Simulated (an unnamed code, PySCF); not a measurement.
Molecule: isopropyl alcohol, C3H8O, charge 0, multiplicity 1. 
Structure (B3LYP-D3(BJ)/def2-TZVP (unnamed code) minimum search):
```
C
H 1 1.0990
O 1 1.4321 2 109.08
H 3 0.9632 1 108.59 2 64.90
C 1 1.5170 2 108.77 3 -115.69
H 5 1.0902 1 110.41 2 60.35
H 5 1.0911 6 108.64 1 121.46
H 5 1.0918 6 108.33 7 117.84
C 1 1.5228 2 108.86 3 121.37
H 9 1.0919 1 110.24 2 180.00
H 9 1.0921 10 108.60 1 121.71
H 9 1.0933 10 108.30 11 116.63
```
Charge 0, spin multiplicity 1.

Dipole moments at this geometry, in debye (magnitudes).

```tsv
level	program	dipole (D)
HF/def2-TZVPD	PySCF	1.76
SVWN5/def2-TZVPD	unnamed code	1.61
PBE/def2-TZVPD	unnamed code	1.56
BLYP/def2-TZVPD	unnamed code	1.58
r2SCAN/def2-TZVPD	unnamed code	1.59
B3LYP/def2-TZVPD	unnamed code	?
PBE0/def2-TZVPD	PySCF	1.62
BHLYP/def2-TZVPD	unnamed code	1.70
r2SCANh/def2-TZVPD	unnamed code	1.61
r2SCAN0/def2-TZVPD	unnamed code	1.64
LC-wPBE/def2-TZVPD	unnamed code	1.70
wB97M-V/def2-TZVPD	unnamed code	1.65
wB97X-V/def2-TZVPD	unnamed code	1.67
CCSD(T)/aug-cc-pVDZ	unnamed code	?
```

Q: Some entries are withheld; supply them.

A: 
- B3LYP/def2-TZVPD, dipole (D): 1.64
- CCSD(T)/aug-cc-pVDZ, dipole (D): 1.63

Measured: 1.58 D (NIST CCCBDB, as tabulated in the package chemicals), a vibrational average, which may belong to another conformer or a mix. This is an older compilation, not checked against later work.
